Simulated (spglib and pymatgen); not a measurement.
Simulated powder pattern, Co Kα, λ = 1.79026 Å (kinematic, ideal powder, no thermal factors, no anomalous dispersion; the 14 strongest lines at most, above 1 %, up to 2θ = 90°):

```json
[
 {"2θ (°)": "26.73", "I/Imax (%)": "37"},
 {"2θ (°)": "27.55", "I/Imax (%)": "25"},
 {"2θ (°)": "30.69", "I/Imax (%)": "100"},
 {"2θ (°)": "38.76", "I/Imax (%)": "13"},
 {"2θ (°)": "48.71", "I/Imax (%)": "31"},
 {"2θ (°)": "49.74", "I/Imax (%)": "39"},
 {"2θ (°)": "55.07", "I/Imax (%)": "5.0"},
 {"2θ (°)": "56.42", "I/Imax (%)": "28"},
 {"2θ (°)": "56.87", "I/Imax (%)": "3.4"},
 {"2θ (°)": "58.68", "I/Imax (%)": "16"},
 {"2θ (°)": "72.17", "I/Imax (%)": "13"},
 {"2θ (°)": "76.55", "I/Imax (%)": "12"},
 {"2θ (°)": "77.36", "I/Imax (%)": "7.6"},
 {"2θ (°)": "79.64", "I/Imax (%)": "14"}
]
```

Q: Pick the candidate that matches the pattern.
A) AlAs, F-43m (No. 216), a = b = c = 5.6758 Å, α = β = γ = 90.00°
B) Li2S, Fm-3m (No. 225), a = b = c = 5.6703 Å, α = β = γ = 90.00°
C) InAs, F-43m (No. 216), a = b = c = 6.1071 Å, α = β = γ = 90.00°
D) Li3As, P6₃/mmc (No. 194), a = b = 4.3415 Å, c = 7.7456 Å, α = β = 90.00°, γ = 120.00°

A: D, Li3As, P6₃/mmc (No. 194), a = b = 4.3415 Å, c = 7.7456 Å, α = β = 90.00°, γ = 120.00°

Other candidates: Li2S, DFT-relaxed, Materials Project mp-1153; InAs, DFT-relaxed, Materials Project mp-20305; AlAs, DFT-relaxed, Materials Project mp-2172.

Structure: Materials Project mp-757, relaxed with DFT. By spglib and pymatgen, symprec 0.01 Å.
